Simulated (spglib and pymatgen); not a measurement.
An unreduced description of a crystal follows.

```xyz
16
Lattice="7.0739 -2.9882 -3.9487 8.1393 2.1365 -5.9184 3.7888 5.1170 2.9151" Properties=species:S:1:pos:R:3 pbc="T T T"
Rh     9.7666     1.5988    -2.8262
Rh    11.9052     0.1690    -7.3543
Rh    10.2130    -0.6092    -4.5876
Rh    13.8490     2.5744    -5.6924
Rh     8.8605     3.8352    -0.9324
Rh    10.1930     4.1275    -3.9760
Rh     8.3480     1.4160    -5.2292
Rh     7.0422     0.7302    -2.8176
Rh     6.1361     2.9667    -0.9238
Rh    12.7637     2.1864    -3.1112
Zr     7.5843    -1.3486    -4.5053
Zr    12.8975     4.8489    -4.3975
Zr     7.6075     3.3471    -3.2965
Zr     4.5297     0.7970    -2.1598
Zr    11.1445     1.8530    -5.2709
Zr    16.4345     3.3548    -6.3718
```

### Question
What is the symmetry of this crystal? Give space group, standard cell and sites.

### Answer
Orthorhombic, point group mmm, Pearson symbol oS32; the primitive cell holds 16 atoms. Sites, in one of the equivalent choices of origin:

Space group Cmcm (No. 63); a = 8.722 Å, b = 7.003 Å, c = 8.635 Å, α = β = γ = 90.00°

| atom | site | symmetry | x | y | z |
|---|---|---|---|---|---|
| Zr | 4c | m2m | 0.0000 | 0.4363 | 0.2500 |
| Zr | 8e | 2.. | 0.2074 | 0.0000 | 0.0000 |
| Rh | 8f | m.. | 0.0000 | 0.7117 | 0.0259 |
| Rh | 8g | ..m | 0.2649 | 0.2408 | 0.2500 |
| Rh | 4c | m2m | 0.0000 | 0.0123 | 0.2500 |

The structure is the DFT-relaxed one (GGA, GGA+U or r2SCAN) of Materials Project entry mp-2626. (spglib and pymatgen; tolerance 0.01 Å.)
